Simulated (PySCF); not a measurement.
Gas-phase reaction: 2 Sb(CH₃)₃ + 4 C₃H₆ (cyclic) = Sb₂ + 6 C₃H₇ (n-propyl)

Energies from PySCF (xtb for GFN2), thermal terms from the rigid-rotor harmonic-oscillator model, ideal gas at 1 bar. † marks an energy on the PBE0/def2-TZVP geometry and frequencies; other levels use their own. CCSD(T) freezes the core. Open shells (unrestricted): C₃H₇ (n-propyl) (multiplicity 2); the rest are closed-shell singlets. GFN2 has no spin-polarisation term. B3LYP is the form with VWN-RPA correlation. Sb: scalar-relativistic def2 core potential, no spin-orbit coupling. No R ln 2 is added for the mirror-image form of C₃H₇ (n-propyl). CCSD(T) isn't extrapolated to the basis-set limit. The harmonic model lacks anharmonicity and excited electronic states, which grow with temperature; levels with a mode under 35 cm⁻¹ are left out. Internal rotation in C₃H₇ (n-propyl) is treated as a harmonic vibration of one conformer, which makes the entropy rough. Soft modes under 120 cm⁻¹ make the harmonic entropy rough for Sb(CH₃)₃. Warning, point group unlike the PBE0 one: C₃H₇ (n-propyl) (GFN2-xTB).

```json
[
 {"level": "B3LYP/def2-TZVP†", "ΔE electronic, kJ": "524", "ΔH°(298 K), kJ": "501", "ΔS°(298 K), J/K": "322", "ΔG°(2500 K), kJ": "-303"},
 {"level": "BLYP/def2-TZVP†", "ΔE electronic, kJ": "515", "ΔH°(298 K), kJ": "492", "ΔS°(298 K), J/K": "322", "ΔG°(2500 K), kJ": "-312"},
 {"level": "CCSD(T)/def2-SVP†", "ΔE electronic, kJ": "484", "ΔH°(298 K), kJ": "460", "ΔS°(298 K), J/K": "322", "ΔG°(2500 K), kJ": "-343"},
 {"level": "GFN2-xTB", "ΔE electronic, kJ": "863", "ΔH°(298 K), kJ": "834", "ΔS°(298 K), J/K": "361", "ΔG°(2500 K), kJ": "-80"},
 {"level": "M06-2X/def2-TZVP†", "ΔE electronic, kJ": "706", "ΔH°(298 K), kJ": "683", "ΔS°(298 K), J/K": "322", "ΔG°(2500 K), kJ": "-121"},
 {"level": "PBE0/def2-SVP†", "ΔE electronic, kJ": "546", "ΔH°(298 K), kJ": "523", "ΔS°(298 K), J/K": "322", "ΔG°(2500 K), kJ": "-281"},
 {"level": "PBE0/def2-TZVP", "ΔE electronic, kJ": "584", "ΔH°(298 K), kJ": "560", "ΔS°(298 K), J/K": "322", "ΔG°(2500 K), kJ": "-243"},
 {"level": "LDA/def2-TZVP†", "ΔE electronic, kJ": "760", "ΔH°(298 K), kJ": "737", "ΔS°(298 K), J/K": "322", "ΔG°(2500 K), kJ": "-67"},
 {"level": "ωB97M-V/def2-TZVP†", "ΔE electronic, kJ": "668", "ΔH°(298 K), kJ": "645", "ΔS°(298 K), J/K": "322", "ΔG°(2500 K), kJ": "-159"},
 {"level": "ωB97X-V/def2-TZVP†", "ΔE electronic, kJ": "676", "ΔH°(298 K), kJ": "653", "ΔS°(298 K), J/K": "322", "ΔG°(2500 K), kJ": "-151"}
]
```
ΔH° is lowest at CCSD(T)/def2-SVP† and highest at GFN2-xTB. No reference value is set beside these.
